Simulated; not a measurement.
```
CELL_PARAMETERS angstrom
      3.26826     0.00000     0.00000
     -1.63413     2.83040     0.00000
      0.00000     0.00000     5.75112
ATOMIC_POSITIONS crystal
  Si 0.00000 0.00000 0.00000
  S  0.33333 0.66667 0.23003
  S  0.66667 0.33333 0.76997
```

Task: Compute the reciprocal basis b1, b2, b3 (a_i·b_j = 2π δ_ij).

Result: rows in 1/Å:
```
1.9225  1.1099  0.0000
0.0000  2.2199  0.0000
0.0000  0.0000  1.0925
```

Zone volume 4.663 Å⁻³.

Task: Reduce the Γ-centred 12×12×4 Monkhorst–Pack mesh by symmetry and time reversal: how many points are left?

Result: 69 of 576.

Relaxed structure: PBE+D3(BJ), not spin-polarised. This is a model phase: the elements were set into a structure type, and it need not exist. By spglib and pymatgen, symprec 0.01 Å.
